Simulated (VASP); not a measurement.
**PIr2: input slips in a relaxation and what they do**

Some relaxations of PIr2 get a fault in the input on purpose. Which of them show, and how? The starting structure is a measured crystal structure from the Crystallography Open Database. The first relaxation on each setting starts from this cell expanded by 3 % in volume.

Method: Kohn-Sham DFT with plane waves and PAW; PBEsol, in VASP 6.6.1.

## (1) Starting point

It takes space group Fm-3m (No. 225, cubic). The conventional cell has a = 5.535 Å, b = 5.535 Å, c = 5.535 Å, α = 90.00°, β = 90.00°, γ = 90.00°. Ir has 4 P at 2.40 Å nearest. Nearest to P lie 8 Ir at 2.40 Å. Farther neighbours are not listed.

As a file:

```cif
data_structure
_symmetry_space_group_name_H-M 'Fm-3m'
_symmetry_Int_Tables_number 225
_cell_length_a 5.5350
_cell_length_b 5.5350
_cell_length_c 5.5350
_cell_angle_alpha 90.000
_cell_angle_beta 90.000
_cell_angle_gamma 90.000
_cell_volume 169.57
loop_
_atom_site_label
_atom_site_type_symbol
_atom_site_symmetry_multiplicity
_atom_site_Wyckoff_symbol
_atom_site_fract_x
_atom_site_fract_y
_atom_site_fract_z
_atom_site_occupancy
Ir1 Ir 8 c 0.25000 0.25000 0.75000 1
P1 P 4 a 0.00000 0.00000 0.00000 1
```

## (2) Reference relaxation

This run starts from the cell of an earlier relaxation, which isn't shown; the restart sets up the plane waves anew.

File INCAR:

```
SYSTEM = PIr2
PREC = Accurate
ENCUT = 450
EDIFF = 1E-06
NELM = 100
ISMEAR = 1
SIGMA = 0.15
LREAL = .FALSE.
ALGO = Normal
GGA = PS
NBANDS = 17
LASPH = .TRUE.
LORBIT = 11
LWAVE = .FALSE.
LCHARG = .FALSE.
KPAR = 4
IBRION = 2
NSW = 50
ISIF = 3
EDIFFG = -0.006
```

File POSCAR:

```
PIr2
1.0
    0.0000000000      2.7699085544      2.7699085544
    2.7699085544      0.0000000000      2.7699085544
    2.7699085544      2.7699085544      0.0000000000
Ir P
2 1
Direct
    0.7500000000      0.7500000000      0.7500000000
    0.2500000000      0.2500000000      0.2500000000
    0.0000000000      0.0000000000      0.0000000000
```

File KPOINTS:

```
Automatic mesh
0
Gamma
12 12 12
0 0 0
```

PAW data sets: Ir and P (PBE family, release 64).

Launch:

```console
$ mpirun -np 4 vasp_std
```

The log of the run:

```text
[banner, memory and clock lines left out]
running    4 mpi-ranks, on    1 nodes
 distrk:  each k-point on    1 cores,    4 groups
 distr:  one band on    1 cores,    1 groups

 POSCAR found type information on POSCAR IrP
 POSCAR found :  2 types and       3 ions
|                                                                             |
|               ----> ADVICE to this user running VASP <----                  |
|                                                                             |
|     You enforced a specific xc type in the INCAR file but a different       |
|     [... a line on the potential file left out ...]
|     I HOPE YOU KNOW WHAT YOU ARE DOING!                                     |
|                                                                             |

 LDA part: xc-table for (Slater+PW92), standard interpolation
 POSCAR, INCAR and KPOINTS ok, starting setup
 FFT: planning ... GRIDC
 FFT: planning ... GRID_SOFT
 FFT: planning ... GRID
 WAVECAR not read
 entering main loop
       N       E                     dE             d eps       ncg     rms          rms(c)
DAV:   1     0.169047446554E+03    0.16905E+03   -0.94105E+03  2448   0.112E+03
DAV:   2    -0.184531584426E+02   -0.18750E+03   -0.17874E+03  2458   0.335E+02
DAV:   3    -0.276696749748E+02   -0.92165E+01   -0.90095E+01  3172   0.760E+01
DAV:   4    -0.278643705999E+02   -0.19470E+00   -0.19411E+00  3103   0.112E+01
DAV:   5    -0.278680427252E+02   -0.36721E-02   -0.36700E-02  3391   0.144E+00    0.248E+01
DAV:   6    -0.268347415309E+02    0.10333E+01   -0.31784E+00  3535   0.197E+01    0.937E+00
DAV:   7    -0.267421709672E+02    0.92571E-01   -0.10110E-01  2860   0.259E+00    0.482E+00
DAV:   8    -0.267135916303E+02    0.28579E-01   -0.39105E-02  2806   0.113E+00    0.694E-01
DAV:   9    -0.267129638971E+02    0.62773E-03   -0.33408E-03  3012   0.437E-01    0.396E-01
DAV:  10    -0.267128392006E+02    0.12470E-03   -0.47917E-04  3210   0.241E-01    0.470E-02
DAV:  11    -0.267128246949E+02    0.14506E-04   -0.33176E-05  3087   0.552E-02    0.320E-02
DAV:  12    -0.267128239585E+02    0.73637E-06   -0.38285E-06  3124   0.111E-02
   1 F= -.26712824E+02 E0= -.26712781E+02  d E =-.267128E+02
 curvature:   0.00 expect dE= 0.000E+00 dE for cont linesearch  0.000E+00
 trial: gam= 0.00000 g(F)=  0.783E-49 g(S)=  0.894E-09 ort = 0.000E+00 (trialstep = 0.100E+01)
 search vector abs. value=  0.994E-09
 reached required accuracy - stopping structural energy minimisation
```

Run time: 8 s. Hardware: 4 MPI ranks of Intel Xeon Platinum 8559C (Emerald Rapids), shared host; peak memory 0.68 GiB; 29 s of CPU time.

The logs omit lines about the potential files and the build; timing stands in the text.

OUTCAR, selected parts (step 2):

```text
ion  position               nearest neighbor table
   1  0.750  0.750  0.750-   3 2.40   3 2.40   3 2.40   3 2.40   2 2.77   2 2.77   2 2.77   2 2.77
                             2 2.77   2 2.77
   2  0.250  0.250  0.250-   3 2.40   3 2.40   3 2.40   3 2.40   1 2.77   1 2.77   1 2.77   1 2.77
                             1 2.77   1 2.77
   3  0.000  0.000  0.000-   1 2.40   1 2.40   1 2.40   2 2.40   2 2.40   2 2.40   2 2.40   1 2.40

  LATTYP: Found a face centered cubic cell.
 ALAT       =     5.5398171088

 Subroutine GETGRP returns: Found 48 space group operations
 (whereof 48 operations were pure point group operations)

The static configuration has the point symmetry O_h .

 Found     72 irreducible k-points:

   k-points           NKPTS =     72   k-points in BZ     NKDIM =     72   number of bands    NBANDS=     17

   dimension x,y,z NGX =    28 NGY =   28 NGZ =   28
   dimension x,y,z NGXF=    56 NGYF=   56 NGZF=   56

   ENCUT  =  450.0 eV  33.07 Ry    5.75 a.u.   6.78  6.78  6.78*2*pi/ulx,y,z

   NELECT =      23.0000    total number of electrons

 k-points in reciprocal lattice and weights: Automatic mesh
   0.00000000  0.00000000  0.00000000       0.001
   0.08333333  0.00000000  0.00000000       0.005
   0.16666667  0.00000000  0.00000000       0.005
   0.25000000  0.00000000  0.00000000       0.005
   0.33333333  0.00000000  0.00000000       0.005
   0.41666667  0.00000000  0.00000000       0.005
   0.50000000  0.00000000  0.00000000       0.002
   0.08333333  0.08333333  0.00000000       0.003
   0.16666667  0.08333333  0.00000000       0.014
[...]
-0.33333333  0.50000000  0.16666667       0.007
  -0.25000000  0.50000000  0.25000000       0.003

 average (electrostatic) potential at core
       1 -48.4330       2 -48.4330       3 -80.1553

 E-fermi :   9.7917

 k-point     1 :       0.0000    0.0000    0.0000
  band No.  band energies     occupation
    ...
      5       3.8369      2.00000
      6       3.8369      2.00000
      7       9.2482      2.00000
      8       9.2482      2.00000
      9       9.2482      2.00000
     10      10.2092     -0.00060
     11      11.4040     -0.00000
     12      11.4041     -0.00000
     13      14.2212      0.00000
     14      14.2212      0.00000
    ...

 k-point     2 :       0.0833    0.0000    0.0000
  band No.  band energies     occupation
    ...
      5       3.9150      2.00000
      6       3.9150      2.00000
      7       9.0550      2.00000
      8       9.1279      2.00000
      9       9.1279      2.00000
     10      10.4368     -0.00000
     11      11.0297     -0.00000
     12      11.0297     -0.00000
     13      13.4711      0.00000
     14      14.1206      0.00000
    ...

 k-point     3 :       0.1667    0.0000    0.0000
  band No.  band energies     occupation
    ...
      5       4.1479      2.00000
      6       4.1479      2.00000
      7       8.5559      2.00000
      8       8.7768      2.00000
      9       8.7768      2.00000
     10      10.2243     -0.00035
     11      10.2243     -0.00035
     12      11.0388     -0.00000
     13      11.9533     -0.00000
     14      14.0844      0.00000
    ...

  Total       -0.0001361     -0.0001361     -0.0001361     -0.0000000      0.0000000      0.0000000
  in kB       -0.0051300     -0.0051300     -0.0051300     -0.0000000      0.0000000      0.0000000
  external PRESSURE =      -0.0051300 kB  Pullay stress =       0.0000000 kB

  energy-cutoff  :      450.00
  volume of cell :       42.50
      direct lattice vectors                 reciprocal lattice vectors
     0.000000000  2.769908554  2.769908554    -0.180511374  0.180511374  0.180511374
     2.769908554  0.000000000  2.769908554     0.180511374 -0.180511374  0.180511374
     2.769908554  2.769908554  0.000000000     0.180511374  0.180511374 -0.180511374

 POSITION                                       TOTAL-FORCE (eV/Angst)
 -----------------------------------------------------------------------------------
      4.15486      4.15486      4.15486        -0.000000     -0.000000      0.000000
      1.38495      1.38495      1.38495         0.000000      0.000000      0.000000
      0.00000      0.00000      0.00000         0.000000     -0.000000     -0.000000
 -----------------------------------------------------------------------------------
    total drift:                                0.000000      0.000000     -0.000000

  FREE ENERGIE OF THE ION-ELECTRON SYSTEM (eV)
  ---------------------------------------------------
  free  energy   TOTEN  =       -26.7128239585 eV

  energy  without entropy=      -26.7126947025  energy(sigma->0) =      -26.71278087

 reached required accuracy - stopping structural energy minimisation

 total charge
# of ion       s       p       d       tot
------------------------------------------
    1        0.630   0.701   7.272   8.603
    2        0.630   0.701   7.272   8.603
    3        0.947   1.391   0.000   2.338
--------------------------------------------------
tot          2.207   2.793  14.543  19.543

[... 3 further parts left out ...]
```

CONTCAR:

```
PIr2
   1.00000000000000
     0.0000000000000000    2.7699085544000002    2.7699085544000002
     2.7699085544000002    0.0000000000000000    2.7699085544000002
     2.7699085544000002    2.7699085544000002    0.0000000000000000
  Ir              P
     2     1
Direct
     0.7500000000000000    0.7500000000000000    0.7500000000000000
     0.2500000000000000    0.2500000000000000    0.2500000000000000
     0.0000000000000000    0.0000000000000000    0.0000000000000000
```

This run has no spin polarisation. Its electron count is odd, so without a moment it is a metal by construction. The PAW data sets were made with PBE, which is usual practice but a small mismatch for other functionals. The run keeps the 48 symmetry operations of its start, so it cannot find a distortion of lower symmetry.

The reference relaxation ends at 14.168 Å³ an atom. Pressures at 0.985 and 1.015 times this volume, from two more relaxations that aren't shown, give a bulk modulus of 306.9 GPa.

## (3) Relaxation with an ionic step far too long

A slip made on purpose: an ionic step far too long. Against step 2 the input has IBRION = 1 and POTIM = 2 (also changed: NELM and NSW).

INCAR, as its differences from that of step 2:

```diff
@@ -4,3 +4,3 @@
 EDIFF = 1E-06
-NELM = 100
+NELM = 60
 ISMEAR = 1
@@ -16,5 +16,6 @@
 KPAR = 4
-IBRION = 2
-NSW = 50
+IBRION = 1
+NSW = 30
 ISIF = 3
 EDIFFG = -0.006
+POTIM = 2
```

File POSCAR:

```
PIr2
1.0
    0.0000000000      2.7949027722      2.7949027722
    2.7949027722      0.0000000000      2.7949027722
    2.7949027722      2.7949027722      0.0000000000
Ir P
2 1
Direct
    0.7500000000      0.7500000000      0.7500000000
    0.2500000000      0.2500000000      0.2500000000
    0.0000000000      0.0000000000      0.0000000000
```

KPOINTS is that of step 2.

Launch:

```console
$ mpirun -np 4 vasp_std
```

The log of the run:

```text
[banner, memory and clock lines left out]
running    4 mpi-ranks, on    1 nodes
[...]
[... a notice as in an earlier step ...]

 LDA part: xc-table for (Slater+PW92), standard interpolation
 POSCAR, INCAR and KPOINTS ok, starting setup
[...]
entering main loop
       N       E                     dE             d eps       ncg     rms          rms(c)
DAV:   1     0.165691496307E+03    0.16569E+03   -0.93766E+03  2448   0.111E+03
DAV:   2    -0.185777723761E+02   -0.18427E+03   -0.17574E+03  2460   0.332E+02
DAV:   3    -0.276324623113E+02   -0.90547E+01   -0.88571E+01  3222   0.744E+01
DAV:   4    -0.278234104739E+02   -0.19095E+00   -0.18975E+00  3012   0.110E+01
[...]
DAV:  10    -0.266845324706E+02    0.13587E-03   -0.53413E-04  3213   0.258E-01    0.420E-02
DAV:  11    -0.266845224030E+02    0.10068E-04   -0.29759E-05  3162   0.573E-02    0.319E-02
DAV:  12    -0.266845215025E+02    0.90053E-06   -0.30796E-06  3092   0.101E-02
   1 F= -.26684522E+02 E0= -.26684461E+02  d E =-.266845E+02
[... from here on, the cycles between the ionic steps are left out ...]
   2 F= -.16603322E+02 E0= -.16602989E+02  d E =0.100812E+02
   3 F= -.26708712E+02 E0= -.26708661E+02  d E =-.101054E+02
   4 F= -.26712670E+02 E0= -.26712624E+02  d E =-.395850E-02
   5 F= -.26713414E+02 E0= -.26713371E+02  d E =-.743320E-03
 BRION: g(F)=  0.185E-47 g(S)=  0.299E-05 retain N=  1 mean eig= 0.06
 eig:   0.064
 reached required accuracy - stopping structural energy minimisation
```

The job ended after 31 s (4 MPI ranks; peak memory 0.77 GiB; 2 min of CPU time).

From OUTCAR (step 3):

```text
  Total        0.0039334      0.0039334      0.0039334     -0.0000000     -0.0000000     -0.0000000
  in kB        0.1482802      0.1482802      0.1482802     -0.0000000     -0.0000000     -0.0000000
  external PRESSURE =       0.1482802 kB  Pullay stress =       0.0000000 kB

 POSITION                                       TOTAL-FORCE (eV/Angst)
 -----------------------------------------------------------------------------------
      4.15475      4.15475      4.15475         0.000000      0.000000     -0.000000
      1.38492      1.38492      1.38492        -0.000000     -0.000000      0.000000
     -0.00000      0.00000     -0.00000        -0.000000     -0.000000      0.000000
 -----------------------------------------------------------------------------------
    total drift:                                0.000000      0.000000     -0.000000

  FREE ENERGIE OF THE ION-ELECTRON SYSTEM (eV)
  ---------------------------------------------------
  free  energy   TOTEN  =       -26.7134135761 eV

  energy  without entropy=      -26.7132845360  energy(sigma->0) =      -26.71337056

[... 2 parts as in an earlier step ...]

[... 2 further parts left out ...]
[key lines of the parts left out:]
E-fermi :   9.7930
```

With an ionic step far too long the cell ends at 14.167 Å³ an atom, -0.01 % from the reference.

## (4) Relaxation with a leftover external pressure of 100 kbar

A slip made on purpose: a leftover external pressure of 100 kbar. Against step 2 the input has PSTRESS = 100 (also changed: NELM).

INCAR, as its differences from that of step 3:

```diff
@@ -16,6 +16,6 @@
 KPAR = 4
-IBRION = 1
-NSW = 30
+IBRION = 2
+NSW = 50
 ISIF = 3
 EDIFFG = -0.006
-POTIM = 2
+PSTRESS = 100
```

POSCAR is that of step 3.

KPOINTS is that of step 3.

Launch:

```console
$ mpirun -np 4 vasp_std
```

The log of the run:

```text
[... set-up lines as in an earlier step ...]
 entering main loop
       N       E                     dE             d eps       ncg     rms          rms(c)
[... 12 cycles as in an earlier step ...]
   1 F= -.23959189E+02 E0= -.23959128E+02  d E =-.239592E+02
[...]
2 F= -.22243332E+02 E0= -.22243282E+02  d E =0.171586E+01
[...]
3 F= -.24100574E+02 E0= -.24100555E+02  d E =-.141386E+00
[...]
4 F= -.24101417E+02 E0= -.24101401E+02  d E =-.142228E+00
[...]
5 F= -.24101474E+02 E0= -.24101459E+02  d E =-.142285E+00
[...]
reached required accuracy - stopping structural energy minimisation
```

Wall time 27 s (4 MPI ranks); peak memory 0.76 GiB.

OUTCAR, selected parts (step 4):

```text
  Total        2.5731209      2.5731209      2.5731209     -0.0000000     -0.0000000      0.0000000
  in kB       99.9855178     99.9855178     99.9855178     -0.0000000     -0.0000000      0.0000000
  external PRESSURE =      -0.0144822 kB  Pullay stress =     100.0000000 kB

 POSITION                                       TOTAL-FORCE (eV/Angst)
 -----------------------------------------------------------------------------------
      4.11300      4.11300      4.11300        -0.000000     -0.000000      0.000000
      1.37100      1.37100      1.37100         0.000000      0.000000     -0.000000
      0.00000      0.00000      0.00000         0.000000      0.000000      0.000000
 -----------------------------------------------------------------------------------
    total drift:                                0.000000      0.000000     -0.000000

  FREE ENERGIE OF THE ION-ELECTRON SYSTEM (eV)
  ---------------------------------------------------
  free  energy   TOTEN  =       -26.6749672616 eV

  energy  without entropy=      -26.6749236962  energy(sigma->0) =      -26.67495274

[... 2 parts as in an earlier step ...]

[... 2 further parts left out ...]
[key lines of the parts left out:]
E-fermi :  10.2746
```

With a leftover external pressure of 100 kbar the cell ends at 13.744 Å³ an atom, -2.99 % from the reference.

(Continued in part 2 of 2.)

[Lines on the potential files, build, host, timing and source positions are cut from VASP's logs without a mark.]

[Logs are printed without paths, hosts, clocks, repeated set-up lines and the standing remarks that a program may print on its own settings, such as how far it seeks lower states.]

[Hosts, paths, dates, database ids (printed as entryN), source tags and the programs' standing remarks are cut or masked in the printed files.]
